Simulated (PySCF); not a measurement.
C₄H₈Si, SMILES C=C[SiH2]C=C. Atoms are numbered in the order given.

```xyz
13

Si     0.0000     0.0000     0.6639
C     -1.4740     0.4662    -0.3945
C     -2.6437    -0.1825    -0.3446
C      1.4740    -0.4662    -0.3945
C      2.6437     0.1825    -0.3446
H     -0.4190    -1.1453     1.5284
H      0.4190     1.1453     1.5284
H     -1.3775     1.3037    -1.0996
H     -3.4953     0.0972    -0.9771
H     -2.8046    -1.0280     0.3360
H      1.3775    -1.3037    -1.0996
H      3.4953    -0.0972    -0.9771
H      2.8046     1.0280     0.3360
```

Coordinates come from a ωB97X-D3(BJ)/def2-SVP optimisation. The values are those of a single conformer.

All values below come from PySCF with PBE/def2-TZVP.

| Quantity | Result |
|---|---|
| total energy | -446.37391 hartree |
| point group | C2 |
| highest occupied level | -6.69 eV |
| lowest empty level | -1.69 eV |
| orbital gap | 5.00 eV |
| dipole moment | 0.72 D |
| quadrupole, principal values (traceless, Buckingham form, about the centre of nuclear charge) | -2.77, -1.48, 4.25 D·Å |
| mean static polarisability | 78.3 bohr³ (11.61 Å³) |
| polarisability, principal values | 61.1, 62.6, 111.3 bohr³ |
